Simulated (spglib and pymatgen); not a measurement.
```cif
data_Bi4Cs8F24Tl4
_chemical_formula_sum 'Cs8 Tl4 Bi4 F24'
_space_group_name_H-M_alt 'Fm-3m'
_space_group_IT_number 225
_space_group_name_Hall '-F 4 2 3'
_cell_length_a 9.77053
_cell_length_b 9.77053
_cell_length_c 9.77053
_cell_angle_alpha 90.000
_cell_angle_beta 90.000
_cell_angle_gamma 90.000
loop_
_atom_site_label
_atom_site_type_symbol
_atom_site_symmetry_multiplicity
_atom_site_Wyckoff_symbol
_atom_site_fract_x
_atom_site_fract_y
_atom_site_fract_z
_atom_site_occupancy
Cs1 Cs 8 c 0.25000 0.25000 0.25000 1
Tl1 Tl 4 b 0.50000 0.50000 0.50000 1
Bi1 Bi 4 a 0.00000 0.00000 0.00000 1
F1 F 24 e 0.00000 0.00000 0.23051 1
```

Task: Which lines does a powder of this crystal give with Cu Kα radiation (λ = 1.54184 Å)?

Result: Simulated powder pattern, Cu Kα, λ = 1.54184 Å (kinematic, ideal powder, no thermal factors, no anomalous dispersion; the 30 strongest lines at most, above 1 %, up to 2θ = 90°):

```tsv
2θ (°)	d (Å)	I/Imax (%)	hkl
18.16	4.885	10	(200)
25.79	3.454	100	(220)
36.80	2.443	31	(400)
41.33	2.185	5.2	(420)
45.48	1.994	44	(422)
53.02	1.727	21	(440)
56.51	1.628	2.7	(442)+(600)
59.87	1.545	21	(620)
66.28	1.410	6.9	(444)
69.36	1.355	1.3	(640)
72.38	1.306	24	(642)
78.28	1.221	3.2	(800)
81.18	1.185	1.5	(644)+(820)
84.06	1.151	12	(822)+(660)
89.78	1.092	9.4	(840)
```

Coordinates from mp-557664 of the Materials Project (computed, not measured). (spglib and pymatgen; tolerance 0.01 Å.)
